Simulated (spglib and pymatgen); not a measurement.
Film: KReO4, I4₁/a, origin choice 1 (No. 88), a = b = 5.6842 Å, c = 12.5224 Å, α = β = γ = 90.00°.

Substrate: Pt, Fm-3m (No. 225), a = b = c = 3.9432 Å, α = β = γ = 90.00°; face (111).

How well do low-index faces of KReO4 match Pt (111)? Give a small common cell within about 3 % in length and 1 % in angle.

Several could match; the one computed here: lattice matching after Zur and McGill, cells up to 250 Å², about 3 % in length and 1 % in angle, strain as put on the film; geometry alone, chemistry at the interface ignored.

```csv
film face,film meshes,substrate meshes,area (Å²),side 1 (Å),side 2 (Å),angle (°),strain 1 (%),strain 2 (%)
(001),5,24,161.6,5.58,28.98,90.0,-1.9,+2.0
(100),3,32,215.4,5.58,38.63,90.0,-1.9,+2.8
(110),4,29,195.2,7.38,26.60,84.3,-0.9,-2.1
(101),5,28,188.5,5.58,33.92,85.3,-1.9,-1.7
```

Pt: The structure is the DFT-relaxed one (GGA, GGA+U or r2SCAN) of Materials Project entry mp-126.

Coordinates from mp-4757 of the Materials Project (computed, not measured). By spglib and pymatgen, symprec 0.01 Å.
